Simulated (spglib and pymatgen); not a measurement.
## YbB₆: one structure

An unreduced description of a crystal follows.

```cif
data_B6Yb
_chemical_formula_sum 'B6 Yb1'
_space_group_name_H-M_alt 'P 1'
_space_group_IT_number 1
_cell_length_a 4.12837
_cell_length_b 4.12837
_cell_length_c 7.15055
_cell_angle_alpha 54.736
_cell_angle_beta 125.264
_cell_angle_gamma 90.000
loop_
_space_group_symop_operation_xyz
  'x, y, z'
loop_
_atom_site_label
_atom_site_type_symbol
_atom_site_fract_x
_atom_site_fract_y
_atom_site_fract_z
_atom_site_occupancy
B1 B 0.84975 0.38603 0.42532 1
B2 B 0.14831 0.78891 0.72388 1
B3 B 0.84975 0.78891 0.42532 1
B4 B 0.14831 0.08747 0.42532 1
B5 B 0.55119 0.38603 0.12676 1
B6 B 0.55119 0.08747 0.42532 1
Yb1 Yb 0.84975 0.08747 0.92532 1
```

### Question
Find the space group, the conventional cell and the occupied Wyckoff positions.

### Answer
Cubic, point group m-3m, Pearson symbol cP7; the primitive cell holds 7 atoms. Sites, in one of the equivalent choices of origin:

Space group Pm-3m (No. 221); a = b = c = 4.128 Å, α = β = γ = 90.00°

```csv
atom,site,symmetry,x,y,z
Yb,1a,m-3m,0.0000,0.0000,0.0000
B,6f,4m.m,0.2014,0.5000,0.5000
```

Structure: Materials Project mp-419, relaxed with DFT. Worked out with spglib and pymatgen to 0.01 Å.
